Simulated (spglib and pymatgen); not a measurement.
Tb$_{2}$MgCu$_{2}$ in P4/mbm

Space group P4/mbm (No. 127); a = b = 7.615 Å, c = 3.695 Å, α = β = γ = 90.00°

```json
[
 {"atom": "Tb", "site": "4h", "symmetry": "m.2m", "x": "0.1698", "y": "0.3302", "z": "0.5000"},
 {"atom": "Mg", "site": "2a", "symmetry": "4/m..", "x": "0.0000", "y": "0.0000", "z": "0.0000"},
 {"atom": "Cu", "site": "4g", "symmetry": "m.2m", "x": "0.3774", "y": "0.1226", "z": "0.0000"}
]
```

In the conventional cell, repeated periodically, the Mg atom at (0.0000, 0.0000, 0.0000) of the first cell is removed; no atom relaxes.

**Question.** What space group results, and how do the sites split?

**Answer.** Tetragonal, point group 4/m (order 8, from 16), Pearson symbol tP9. (No energy is implied.) Sites in one of the equivalent settings:

Space group P4/m (No. 83); a = b = 7.615 Å, c = 3.695 Å, α = β = γ = 90.00°

```csv
atom,site,symmetry,x,y,z
Tb,4k,m..,0.1698,0.3302,0.5000
Mg,1c,4/m..,0.5000,0.5000,0.0000
Cu,4j,m..,0.3774,0.1226,0.0000
```

Coordinates from mp-1205707 of the Materials Project (computed, not measured). Analysis: spglib and pymatgen, 0.01 Å.
